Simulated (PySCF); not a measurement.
Calculation: PBE-D3(BJ)/def2-TZVP // PBE-D3(BJ)/def2-SVP in PySCF. All species are isolated molecules in the gas phase. One relaxed conformer stands for a flexible species; it need not be the lowest. 

Reference species: [Sc(N(CH3)2)3] (neutral, multiplicity 1).

```yaml
LUMO: -1.94 eV
charge on the central atom (meta-Löwdin): 1.03 e
coordination_number: 9
HOMO–LUMO gap: 2.49 eV
```

Changed species: [Sc(Br)3] (3 of 3 N(CH3)2 replaced by Br; the reference has 0 of 3 N(CH3)2 replaced by Br).

Q: Give the shifts of the LUMO, charge on the central atom (meta-Löwdin), coordination number and HOMO–LUMO gap.

A: the LUMO falls by 2.29 eV, to -4.23 eV; the charge on the central atom (meta-Löwdin) rises by 0.09 e, to 1.12 e; the coordination number falls by 6, to 3; the HOMO–LUMO gap rises by 0.61 eV, to 3.10 eV.
